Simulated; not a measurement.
Planning a run of the program on BN (P6_3/mmc). The input:

```yaml
crystal:
  lattice:
    - [2.49824, 0.0, 0.0]
    - [-1.24912, 2.1635393048, 0.0]
    - [0.0, 0.0, 6.6357]
  atoms:
    - { symbol: B, position: [0.3333333333, 0.6666666667, 0.25] }
    - { symbol: B, position: [0.6666666667, 0.3333333333, 0.75] }
    - { symbol: "N", position: [0.3333333333, 0.6666666667, 0.75] }
    - { symbol: "N", position: [0.6666666667, 0.3333333333, 0.25] }
kpoints:
  mp_grid: { grid: [9, 9, 2] }
hamiltonian:
  xc: pbe
scf:
  occupations: { method: fixed }
gw:
  n_empty_bands: 230
  ecut_chi: 200.0
  qp_bands: [v2, c2]
  qp_kpoints: band_edges
  screening: { model: contour_deformation }
```

The database entry behind the starting cell differs from later determinations by our own check (about 0.3 % short, minor phase), so it need not match the best structure at ambient conditions.

```sh
dft run input.yaml --threads 2 --pin off --max-ram 92160MiB --backend cuda --events-out ev --progress --plain --runs-dir out --devices 1 --max-vram 13GiB  # rebuilt from the run's record
```

Estimate wall time and host memory on 1 × NVIDIA H100 80GB HBM3 (shared by 6 runs) with 2 threads of AMD EPYC 7R13 (Zen 3), shared host.

It took 17 s; on shared hardware allow 8.4 s to 34 s. Peak host memory was 1.3 GiB. The sizes that set the cost: 689 plane waves a state, 24 irreducible k points, 238 bands summed, 225 plane waves in the screening and 6 SCF cycles.

The screening grows as filled bands × empty bands × pairs of k points, times the square of the screening basis for the matrix.

[Paths, hosts, dates, memory and timing lines, banners, echoed tables and standing remarks are left out of the program output.]

[Logs are printed without paths, hosts, clocks, repeated set-up lines and the standing remarks that a program may print on its own settings, such as how far it seeks lower states.]

[Runs of the session that timed out or met a known fault of the program may be left out.]

[Cells called generated may have been cut or substituted from an entry of the Crystallography Open Database or the Materials Project.]

[Hosts, paths, dates, database ids (printed as entryN), source tags and the programs' standing remarks are cut or masked in the printed files.]
